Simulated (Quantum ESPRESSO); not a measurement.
Worked example: self-consistent single point of NaH (Fm-3m, 2 atoms in the cell) in Quantum ESPRESSO.

Level of theory: PBE, PSlibrary PAW (PBE, semicore) pseudopotentials (plane waves; Quantum ESPRESSO 7.5).

The change in words: lattice scaled by 0.98; ecutwfc: 90 Ry → 150 Ry; pseudopotentials: {Na: Na.upf, H: H.upf} → {Na: Na.pbe-spn-kjpaw_psl.1.0.0.UPF, H: H.pbe-kjpaw_psl.1.0.0.UPF}; ecutrho: default → 900 Ry. Reference geometry:
```
NaH
1.0
    0.00000     2.42780     2.42780
    2.42780     0.00000     2.42780
    2.42780     2.42780     0.00000
Na H
1 1
Direct
  0.00000   0.00000   0.00000
  0.50000   0.50000   0.50000
```

Reference input (self-consistent single point, DFT, PBE, plane waves, PseudoDojo standard norm-conserving (PBE) pseudopotentials): ecutwfc = 90 Ry; occupations = smearing; smearing = fd; degauss = 0.000734986 Ry; potentials = {Na: Na.upf, H: H.upf}; K_POINTS = automatic 7 7 7 0 0 0; conv_thr = 1e-09 Ry. This run's input differs from it in these lines:

```diff
@@ -12,3 +12,4 @@
    ntyp = 2
-   ecutwfc = 90
+   ecutwfc = 150
+   ecutrho = 900
    occupations = 'smearing'
@@ -21,8 +22,8 @@
 ATOMIC_SPECIES
-Na    22.9898  Na.upf
-H      1.0080  H.upf
+Na    22.9898  Na.pbe-spn-kjpaw_psl.1.0.0.UPF
+H      1.0080  H.pbe-kjpaw_psl.1.0.0.UPF
 CELL_PARAMETERS {angstrom}
-   0.0000000000     2.4278000000     2.4278000000
-   2.4278000000     0.0000000000     2.4278000000
-   2.4278000000     2.4278000000     0.0000000000
+   0.0000000000     2.3792440000     2.3792440000
+   2.3792440000     0.0000000000     2.3792440000
+   2.3792440000     2.3792440000     0.0000000000
 ATOMIC_POSITIONS {crystal}
```

Output (repeated stretches shortened):

```
     Self-consistent Calculation

     iteration #  1     ecut=   150.00 Ry     beta= 0.70

     Threshold (ethr) on eigenvalues was too large:
     Diagonalizing with lowered threshold

     total energy              =    -110.43182373 Ry
     estimated scf accuracy    <       0.09210233 Ry

     iteration #  2     ecut=   150.00 Ry     beta= 0.70

     total energy              =    -110.44549531 Ry
     estimated scf accuracy    <       0.00117307 Ry

     iteration #  3     ecut=   150.00 Ry     beta= 0.70

     total energy              =    -110.44587553 Ry
     estimated scf accuracy    <       0.00006013 Ry

   [... 4 blocks of this kind left out ...]

     iteration #  8     ecut=   150.00 Ry     beta= 0.70

     total energy              =    -110.44590144 Ry
     estimated scf accuracy    <       0.00000001 Ry

     iteration #  9     ecut=   150.00 Ry     beta= 0.70
     End of self-consistent calculation

     the Fermi energy is     4.4691 ev

!    total energy              =    -110.44590145 Ry
     estimated scf accuracy    <          1.6E-10 Ry
     smearing contrib. (-TS)   =       0.00000000 Ry
     internal energy E=F+TS    =    -110.44590145 Ry

     convergence has been achieved in   9 iterations

     Forces acting on atoms (cartesian axes, Ry/au):

     atom    1 type  1   force =     0.00000000    0.00000000    0.00000000
     atom    2 type  2   force =     0.00000000    0.00000000   -0.00000000

     Total force =     0.000000     Total SCF correction =     0.000000

          total   stress  (Ry/bohr**3)                   (kbar)     P=       12.79
   0.00008694  -0.00000000   0.00000000           12.79       -0.00        0.00
  -0.00000000   0.00008694  -0.00000000           -0.00       12.79       -0.00
   0.00000000  -0.00000000   0.00008694            0.00       -0.00       12.79

   JOB DONE.
```

The run converged in 9 iterations. Against the reference run the pressure goes from -0.29 to 1.28 GPa and the gap on the mesh goes from 4.216 to 4.332 eV.

The starting cell has typed, rounded lattice constants, without a prior relaxation at this level. Its lattice was rescaled by up to half a per cent. For this run, on top of that: lattice scaled by 0.98.
